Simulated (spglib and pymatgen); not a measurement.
MnAlF₅: one structure

MnAlF₅: orthorhombic, a = 3.5820 Å, b = 6.2477 Å, c = 7.5769 Å, α = 90.00°, β = 90.00°, γ = 90.00°.

Problem. Compute d for (331) and (-1 2 3) and their interplanar angle.

Solution. d(331) = 1.026 Å, d(-1 2 3) = 1.722 Å, angle between normals 92.8°; both lie in the zone [7 -10 9].

Problem. Give the spacings of the planes (-2 3 1) and (1 3 -1) and the angle between them.

Solution. d(-2 3 1) = 1.337 Å, d(1 3 -1) = 1.752 Å, angle between normals 82.3°; both lie in the zone [-6 -1 -9].

Problem. Compute d for (3 -1 2) and (021) and their interplanar angle.

Solution. d(3 -1 2) = 1.120 Å, d(021) = 2.888 Å, angle between normals 93.0°; both lie in the zone [-5 -3 6].

Coordinates from mp-1251981 of the Materials Project (computed, not measured). Worked out with spglib and pymatgen to 0.01 Å.
